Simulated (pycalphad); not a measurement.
**Effect of Mn content in Al-Mn-Fe**

CALPHAD calculation (pycalphad, COST 507 light-alloy database (1999)), 1 atm. These are 1990s assessments: newer ones move some temperatures and phases. Phase fractions are per mole of atoms.

Problem. One of these alloys has its liquidus at 1167 K, its solidus at 931 K, and holds AL6MN 0.70, fcc 0.30 at 875 K. Which?
A. Al-9.78Mn-0.34Fe (at.%)
B. Al-0.81Mn-0.34Fe (at.%)
C. Al-1.63Mn-0.34Fe (at.%)
D. Al-13.04Mn-0.34Fe (at.%)
E. Al-3.26Mn-0.34Fe (at.%)

Solution. A, Al-9.78Mn-0.34Fe (at.%). The others: Al-0.81Mn-0.34Fe (at.%), liquidus 946, solidus 929; Al-1.63Mn-0.34Fe (at.%), liquidus 980, solidus 931; Al-3.26Mn-0.34Fe (at.%), liquidus 1034, solidus 931; Al-13.04Mn-0.34Fe (at.%), liquidus 1199, solidus 931

Database names, with the compositions (at.%) that they take in these runs: AL6MN: Al 86 Mn 9-14 Fe 0-5.
